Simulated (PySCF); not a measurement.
Gas-phase reaction: 3 AlH(CH3)2 = 3 AlH3 + 2 H2 + 2 C3H4 (allene)

Energies from PySCF, thermal terms from the rigid-rotor harmonic-oscillator model, ideal gas at 1 bar. † marks an energy on the PBE0/def2-TZVP geometry and frequencies; other levels use their own. MP2 and CCSD(T) freeze the core. All species are closed-shell singlets. Methyl groups turn as free rotors in AlH(CH3)2. AlH(CH3)2, AlH3: computed as isolated molecules; such fragments, hydroxides, amides, oligomers or adducts are transient or little studied in the gas. MP2 isn't extrapolated to the basis-set limit; its ΔH°(298 K) is 764.6 kJ in def2-SVP and 790.5 kJ in def2-TZVPP. CCSD(T) isn't extrapolated to the basis-set limit; its ΔH°(298 K) is 714.6 kJ in def2-SVP and 750.4 kJ in def2-TZVPP. The harmonic model lacks anharmonicity and excited electronic states, which grow with temperature; levels with a mode under 35 cm⁻¹ are left out.

| level | ΔE electronic, kJ | ΔH°(298 K), kJ | ΔS°(298 K), J/K | ΔG°(1800 K), kJ |
|---|---|---|---|---|
| CCSD(T)/def2-SVP† | 810 | 715 | 435 | -103 |
| M06-2X/def2-TZVP† | 884 | 788 | 435 | -29 |
| MP2/def2-SVP† | 860 | 765 | 435 | -53 |
| MP2/def2-TZVPP† | 886 | 790 | 435 | -27 |
| PBE/def2-SVP | 848 | 754 | 436 | -64 |
| PBE0/def2-SVP† | 905 | 809 | 435 | -8 |
| PBE0/def2-TZVP | 886 | 791 | 435 | -27 |
| ωB97X-V/def2-TZVP† | 873 | 777 | 435 | -40 |
ΔH° is lowest at CCSD(T)/def2-SVP† and highest at PBE0/def2-SVP†. No reference value is set beside these.
